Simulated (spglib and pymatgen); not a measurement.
CuI in Cmcm

Space group Cmcm (No. 63); a = 7.466 Å, b = 7.422 Å, c = 4.307 Å, α = 90.00°, β = 90.00°, γ = 90.00°

```tsv
atom	site	symmetry	x	y	z
Cu	4c	m2m	0.0000	0.4204	0.2500
I	4c	m2m	0.0000	0.2300	0.7500
```

All I atoms are moved by 0.15 Å along [111], the rest is kept.

Give the symmetry of the changed crystal and its independent sites.

Triclinic, point group 1 (order 1, from 8), Pearson symbol aP4. Geometry alone; nothing is said of energy. Sites in one of the equivalent settings:

Space group P1 (No. 1); a = 4.307 Å, b = 5.264 Å, c = 5.264 Å, α = 90.34°, β = 90.00°, γ = 90.00°

```tsv
atom	site	symmetry	x	y	z
Cu	1a	1	0.7500	0.4204	0.4204
Cu	1a	1	0.2500	0.5796	0.5796
I	1a	1	0.7632	0.7437	0.7700
I	1a	1	0.2632	0.2036	0.2300
```

Structure: Materials Project mp-1007922, relaxed with DFT. Analysis: spglib and pymatgen, 0.01 Å.
